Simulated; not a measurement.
Input and output of a self-consistent single point for KI (P1, 2 atoms in the cell) (unnamed code).

Computed with HSE06, harder PAW files (source: dft) made with PBE (plane waves; the unnamed code).

```
CELL_PARAMETERS angstrom
      0.00000     3.54243     3.54243
      3.54243     0.00000     3.54243
      3.54243     3.54243     0.00000
ATOMIC_POSITIONS crystal
  K  0.99965 0.99828 0.00011
  I  0.50035 0.50172 0.49989
```

Reference input (self-consistent single point, DFT, PBEsol, plane waves, harder PAW files (source: dft) made with PBE): basis.ecutwfc = 520 eV; kpoints.mp_grid.grid = 7 7 7; hamiltonian.xc = pbesol; hamiltonian.pseudopotentials = {kind: paw, source: dft}; scf.occupations.method = fixed. This run's input differs from it in these lines:

Input for the unnamed code:
```diff
@@ -12,5 +12,5 @@
 kpoints:
-  mp_grid: { grid: [7, 7, 7] }
+  mp_grid: { grid: [5, 5, 5] }
 hamiltonian:
-  xc: pbesol
+  xc: hse06
   pseudopotentials: { kind: paw, source: dft }
```

Output, abridged:

```
   [... inner SCF lines left out ...]
SCF 1 stopped early in 4 iterations: F = -9056.122791 eV  dr2 = 1.00e-3
Functional: x = pbe(κ = 0.804, μ = 0.2195149727645171) + 0.25 (exact − pbe) at short range (hse, ω = 0.20786987370883472 Å⁻¹), c = pbe(β = 0.06672455060314922); HSE06 as pw.x's `hse` composes it (authors' and Libxc's form: `xc: wpbeh`)
Exchange kernel: α = 0.2500, screened, ω = 0.2079 Å⁻¹, Wigner–Seitz truncation, v(0) = 1046.7765 eV·Å³, q-mesh 5×5×5, nearest image of the exchange supercell L = 25.05 Å, pair-density grid 24×24×24, without the augmentation charges, whose exchange [...]
SCF 2 stopped early in 5 iterations: F = -9061.815818 eV  dr2 = 5.34e-7
hybrid outer 1: dexx = +3.171e-3 eV, tail = 9.04e-6 eV
Exchange kernel: α = 0.2500, screened, ω = 0.2079 Å⁻¹, Wigner–Seitz truncation, v(0) = 1046.7765 eV·Å³, q-mesh 5×5×5, nearest image of the exchange supercell L = 25.05 Å, pair-density grid 24×24×24, without the augmentation charges, whose exchange [...]
SCF 3 converged in 4 iterations: F = -9061.815793 eV  dr2 = 4.27e-10
hybrid outer 2: dexx = +1.269e-7 eV, tail = 3.46e-9 eV, Δε = 1.39e-3 eV (about 2.96e-5 eV left of the loop's levels), ΔF = 1.90e-3 eV/Å (tail 2.89e-4)
solve of the band table under the exchange operator …
the search or the solves at the SCF's close seem to have found levels that the self-consistency loop had missed (the run counts 2) …
hybrid SCF converged: 2 outer / 9 inner (+4 warm-up), last move |dexx| = 1.27e-7 eV, tail = 3.46e-9 eV
   [... lines left out ...]
Free energy (F): -9061.815793 eV
Fermi energy:    1.492837 eV
   [... lines left out ...]
  atom   2  I     -0.01198717    -0.00182292    -0.01528306
--- Stress (GPa, compression-positive) ---
        0.295825      -0.000071      -0.000570
       -0.000071       0.293939      -0.000087
       -0.000570      -0.000087       0.297080
  P = ⅓ Tr σ = 0.2956 GPa (2.956 kbar)
  The stress holds the Pulay correction. Without it, at fixed plane waves, as pw.x and ABINIT print it: P = 0.2943 GPa
```

The run converged, with 13 iterations in all over 3 SCF loops. Against the reference run the pressure goes from -0.37 to 0.30 GPa, the largest force hardly changes (0.017 to 0.020 eV/Å) and the gap on the mesh goes from 3.799 to 4.941 eV.

The starting cell comes from a database of computed structures (which also holds hypothetical and non-ambient phases and stackings), without a prior relaxation at this level. Its atoms were displaced at random from the sites of space group no. 225. Spin-orbit coupling is off. The unnamed code's pressure includes its estimate of the finite-basis (Pulay) stress.

Cost on one core of a shared machine: roughly 6 min.
